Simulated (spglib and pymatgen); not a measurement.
This cell was written in a non-standard basis with a shifted origin.

```yaml
crystal:
  lattice:
    - [0.30378, -8.50245, 1.04585]
    - [6.48987, -3.26440, -4.55005]
    - [-5.30865, 1.47480, 12.84944]
  atoms:
    - { symbol: Ba, position: [0.83030, 0.09400, 0.15762] }
    - { symbol: Ba, position: [0.45395, 0.28501, 0.81856] }
    - { symbol: Ba, position: [0.35539, 0.10251, 0.15597] }
    - { symbol: Ba, position: [0.98402, 0.26216, 0.66484] }
    - { symbol: Ba, position: [0.46411, 0.73795, 0.28331] }
    - { symbol: Ba, position: [0.59145, 0.37697, 0.53915] }
    - { symbol: Ba, position: [0.11489, 0.31663, 0.00390] }
    - { symbol: Ba, position: [0.97221, 0.74037, 0.66649] }
    - { symbol: Br, position: [0.84579, 0.73945, 0.41123] }
    - { symbol: P, position: [0.21613, 0.63059, 0.79733] }
    - { symbol: P, position: [0.08935, 0.98517, 0.28661] }
    - { symbol: P, position: [0.35083, 0.74513, 0.53585] }
    - { symbol: P, position: [0.72685, 0.59691, 0.02513] }
    - { symbol: P, position: [0.59579, 0.98945, 0.91123] }
```

Task: What is the symmetry of this crystal? Give space group, standard cell and sites.

Result: Tetragonal, point group -4, Pearson symbol tI28; the primitive cell holds 14 atoms. Sites, in one of the equivalent choices of origin:

Space group I-4 (No. 82); a = 9.9220 Å, b = 9.9220 Å, c = 9.8498 Å, α = 90.00°, β = 90.00°, γ = 90.00°

| atom | site | symmetry | x | y | z |
|---|---|---|---|---|---|
| Ba | 8g | 1 | 0.1916 | 0.0637 | 0.1820 |
| Ba | 8g | 1 | 0.1695 | 0.4231 | 0.0614 |
| P | 8g | 1 | 0.2446 | 0.3693 | 0.3743 |
| P | 2d | -4.. | 0.5000 | 0.0000 | 0.2500 |
| Br | 2b | -4.. | 0.0000 | 0.0000 | 0.5000 |

Structure: Materials Project mp-34034, relaxed with DFT. By spglib and pymatgen, symprec 0.01 Å.
